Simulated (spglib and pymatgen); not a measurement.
Space group P4₂/mnm (No. 136); a = b = 8.074 Å, c = 7.501 Å, α = β = γ = 90.00°

| atom | site | symmetry | x | y | z |
|---|---|---|---|---|---|
| Tm | 4d | -4.. | 0.0000 | 0.5000 | 0.2500 |
| Tm | 4f | m.2m | 0.3482 | 0.3482 | 0.0000 |
| Tm | 4g | m.2m | 0.2982 | 0.2982 | 0.5000 |
| Al | 8j | ..m | 0.1188 | 0.1188 | 0.1983 |

Task: Compute the powder pattern for Mo Kα radiation (λ = 0.71073 Å).

Result: Simulated powder pattern, Mo Kα, λ = 0.71073 Å (kinematic, ideal powder, no thermal factors, no anomalous dispersion; the 30 strongest lines at most, above 1 %, up to 2θ = 45°):

| 2θ (°) | d (Å) | I/Imax (%) | hkl |
|---|---|---|---|
| 7.14 | 5.709 | 8.5 | (110) |
| 11.30 | 3.611 | 48 | (210) |
| 13.02 | 3.135 | 48 | (112) |
| 14.30 | 2.855 | 37 | (220) |
| 14.86 | 2.748 | 100 | (202) |
| 15.31 | 2.668 | 8.8 | (221) |
| 15.70 | 2.601 | 81 | (212) |
| 16.00 | 2.553 | 66 | (310) |
| 16.91 | 2.417 | 23 | (311) |
| 20.91 | 1.958 | 18 | (410) |
| 21.85 | 1.875 | 19 | (004) |
| 23.06 | 1.778 | 9.5 | (402) |
| 23.62 | 1.736 | 24 | (412) |
| 24.17 | 1.697 | 35 | (332) |
| 24.66 | 1.664 | 18 | (214) |
| 25.24 | 1.627 | 11 | (422) |
| 26.02 | 1.579 | 12 | (431)+(501) |
| 26.21 | 1.567 | 15 | (224) |
| 26.52 | 1.549 | 7.4 | (511) |
| 27.20 | 1.511 | 28 | (314) |
| 28.20 | 1.459 | 16 | (512) |
| 29.74 | 1.385 | 9.0 | (530) |
| 30.37 | 1.357 | 12 | (433)+(503) |
| 30.42 | 1.354 | 12 | (414) |
| 34.20 | 1.209 | 8.9 | (622) |
| 34.62 | 1.194 | 9.0 | (206) |
| 37.21 | 1.114 | 10 | (534) |
| 37.97 | 1.092 | 9.1 | (552)+(712) |
| 38.68 | 1.073 | 7.3 | (642) |
| 39.76 | 1.045 | 8.3 | (336) |

Structure: Materials Project mp-982635, relaxed with DFT. (spglib and pymatgen; tolerance 0.01 Å.)
